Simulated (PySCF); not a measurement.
Gas-phase reaction: TiCl₄ + H₂O ⇌ TiCl₄.H₂O

Computed with PySCF (xtb for GFN2) and rigid-rotor harmonic-oscillator thermochemistry at 1 bar. † marks an energy on the PBE0/def2-TZVP geometry and frequencies; other levels use their own. All species are closed-shell singlets. B3LYP is the form with VWN-RPA correlation. Adducts (TiCl₄.H₂O) have no counterpoise correction, and HF, PBE, BLYP, B3LYP and PBE0 lack dispersion. TiCl₄.H₂O: computed as isolated molecules; such fragments, hydroxides, amides, oligomers or adducts are transient or little studied in the gas.

| level | ΔH°(298 K), kJ |
|---|---|
| B3LYP/def2-TZVP† | -17 |
| GFN2-xTB | ___ |
| PBE/def2-SVP | -55 |
| PBE/def2-TZVP† | ___ |
| r2SCAN/def2-TZVP† | -36 |
| LDA/def2-TZVP† | -61 |
| ωB97M-V/def2-TZVP† | ___ |

Problem. What belongs in the gaps?

Solution. 
- GFN2-xTB, ΔH°(298 K), kJ: -103
- PBE/def2-TZVP†, ΔH°(298 K), kJ: -25
- ωB97M-V/def2-TZVP†, ΔH°(298 K), kJ: -39
